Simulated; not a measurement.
Subject: the energy of configuration A over configuration B. The value is E(A) − E(B).

Cell A: a slab of GaN (wurtzite, P6₃mc) cut along (0001), 34 atoms, hexagonal cell of 6.44 Å (35.9 Å²), symmetry P1 within 0.02 Å, 11.4 Å thick under 16 Å of vacuum, in-plane vectors held at the crystal's; planes from bottom to top: Ga | Ga4N4 | N4 | Ga4 | N4 | Ga3Fe | Ga4N4 | Ga, its two faces unlike (dipole correction applied); added, foreign or displaced atoms, above the top plane and below the bottom plane and within the planes: Fe bound to 4 N at 1.96–2.03 Å; Ga bound to 3 N at 2.02 Å; Ga bound to 3 Ga at 2.49–2.54 Å; partly filled levels (a metallic host or states in the gap) with PBE; spin state with PBE: net moment 4.6 μB a cell, k-point mesh 4×4×1.
```yaml
crystal:
  lattice:
    - [6.43675, 0.00000, 0.00000]
    - [3.21837, 5.57439, 0.00000]
    - [0.00000, 0.00000, 27.27423]
  atoms:
    - { symbol: N, position: [0.00000, 0.99952, 0.33273] }
    - { symbol: Ga, position: [0.15680, 0.15641, 0.35669] }
    - { symbol: N, position: [0.16650, 0.16664, 0.42874] }
    - { symbol: Ga, position: [0.99916, 0.00009, 0.45117] }
    - { symbol: N, position: [0.99914, 0.00003, 0.52328] }
    - { symbol: Ga, position: [0.16697, 0.16797, 0.54458] }
    - { symbol: N, position: [0.16716, 0.16822, 0.61524] }
    - { symbol: Ga, position: [0.00697, 0.99985, 0.64581] }
    - { symbol: N, position: [0.02220, 0.48877, 0.32896] }
    - { symbol: Ga, position: [0.15770, 0.68594, 0.35674] }
    - { symbol: N, position: [0.16790, 0.66600, 0.42892] }
    - { symbol: Ga, position: [0.99472, 0.50279, 0.44844] }
    - { symbol: N, position: [0.99706, 0.50212, 0.52156] }
    - { symbol: Ga, position: [0.16071, 0.66883, 0.54541] }
    - { symbol: N, position: [0.16306, 0.66801, 0.61961] }
    - { symbol: Ga, position: [0.00189, 0.49743, 0.64693] }
    - { symbol: N, position: [0.48897, 0.02183, 0.32884] }
    - { symbol: Ga, position: [0.68624, 0.15719, 0.35665] }
    - { symbol: N, position: [0.66586, 0.16761, 0.42869] }
    - { symbol: Ga, position: [0.50274, 0.99470, 0.44868] }
    - { symbol: N, position: [0.50132, 0.99716, 0.52162] }
    - { symbol: Fe, position: [0.66672, 0.16349, 0.54679] }
    - { symbol: N, position: [0.67090, 0.15861, 0.62113] }
    - { symbol: Ga, position: [0.49454, 0.99997, 0.64648] }
    - { symbol: N, position: [0.48904, 0.48882, 0.32859] }
    - { symbol: Ga, position: [0.66653, 0.66633, 0.34095] }
    - { symbol: N, position: [0.66618, 0.66596, 0.42054] }
    - { symbol: Ga, position: [0.50280, 0.50191, 0.44963] }
    - { symbol: N, position: [0.50072, 0.50122, 0.52444] }
    - { symbol: Ga, position: [0.66955, 0.67019, 0.54620] }
    - { symbol: N, position: [0.66915, 0.66846, 0.62012] }
    - { symbol: Ga, position: [0.50131, 0.49755, 0.63052] }
    - { symbol: Ga, position: [0.33332, 0.33306, 0.29090] }
    - { symbol: Ga, position: [0.16284, 0.17399, 0.71014] }
```

Cell B: a slab of GaN (wurtzite, P6₃mc) cut along (0001), 34 atoms, hexagonal cell of 6.44 Å (35.9 Å²), symmetry Cm within 0.02 Å, 11.4 Å thick under 16 Å of vacuum, in-plane vectors held at the crystal's; planes from bottom to top: Ga | Ga4N4 | N4 | Ga4 | N4 | Ga4 | Ga3FeN4 | Ga, its two faces unlike (dipole correction applied); added, foreign or displaced atoms, above the top plane and below the bottom plane and within the planes: Fe bound to 3 N at 1.93 Å; Ga bound to 3 N at 2.01 Å; Ga bound to 3 Ga at 2.56–2.65 Å; partly filled levels (a metallic host or states in the gap) with PBE; spin state with PBE: net moment 5.1 μB a cell, k-point mesh 4×4×1.
```xyz
34
Lattice="6.4367 0.0000 0.0000 3.2184 5.5744 0.0000 0.0000 0.0000 27.2742" Properties=species:S:1:pos:R:3 pbc="T T T"
N      0.0011     0.0006     9.0666
Ga     1.5110     0.8724     9.7356
N      1.6080     0.9284    11.6997
Ga    -0.0044    -0.0025    12.3144
N     -0.0054    -0.0031    14.2865
Ga     1.6185     0.9344    14.8459
N      1.6204     0.9355    16.7965
Ga     0.0113     0.0065    17.5066
N      1.7153     2.7253     8.9699
Ga     3.2194     3.8297     9.7309
N      3.2190     3.7156    11.6922
Ga     1.5839     2.8050    12.2425
N      1.5969     2.8006    14.2404
Ga     3.2121     3.7091    14.8949
N      3.1919     3.7233    16.9094
Ga     1.5976     2.7914    17.5873
N      3.2179     0.1229     8.9699
Ga     4.9263     0.8732     9.7309
N      4.8273     0.9299    11.6922
Ga     3.2212    -0.0308    12.2425
N      3.2238    -0.0174    14.2404
Ga     4.8182     0.9272    14.8949
N      4.8204     0.9026    16.9094
Ga     3.2162    -0.0122    17.5873
N      4.7203     2.7253     8.9654
Ga     6.4356     3.7156     9.3057
N      6.4345     3.7149    11.4631
Ga     4.8509     2.8007    12.2499
N      4.8372     2.7928    14.2502
Ga     6.4398     3.7180    14.9193
N      6.4485     3.7230    16.9188
Fe     4.8187     2.7821    17.3668
Ga     3.2162     1.8569     7.9538
Ga     1.6460     0.9503    19.3651
```

All numbers come from an electronic-structure code, plane waves with PAW, the program's default PAW set, cutoff 420 eV, 500 eV for r2SCAN. The structures are at rest with PBE, within the held lattices; other levels are single points on them. HSE06 runs on coarser k-point meshes, mended by the PBE difference between the two meshes. Some cells are metallic or hold partly filled levels, where a hybrid on a coarse mesh is less sure. Neutral cells; Fermi-Dirac smearing of at most 0.05 eV in the solids, energies taken to zero width. The lattices are those relaxed with PBE, so at other levels the solids can be strained, which adds to the spread. Larger cells are relaxed from a start prepared with the learned potential CHGNet, on a coarser mesh till forces fall under 0.03 eV/Å, which some starts already meet. A dispersion term (D3(BJ), or D4 for r2SCAN) was computed beside these levels and is taken off wherever the name lacks it. The PAW files were made for PBE and serve at the other functionals too. Space groups of crystals are read within 0.01 Å. No zero-point or thermal terms. The structures are the rest points that the relaxations reached, not proven lowest. The d electrons get no Hubbard U. No search over spin orders was made beyond those shown. Values are for these cell sizes. The state moves with the level: A has a net moment of 5.0 μB with r2SCAN and 4.6 μB with PBE. Cell B has symmetry Cm within 0.02 Å and got no random move, so less symmetric positions, which may lie lower, weren't tried.

Predict the value from r2SCAN.

0.31 eV for A less B, so B lies lower.

What do the other levels give, and how wide is the spread?


```json
[
 {"Functional": "PBE", "value (eV)": "0.32", "less r2SCAN": "0.01"},
 {"Functional": "HSE06", "value (eV)": "0.41", "less r2SCAN": "0.10"}
]
```

The levels shown span 0.10 eV, from r2SCAN (0.31) to HSE06 (0.41).
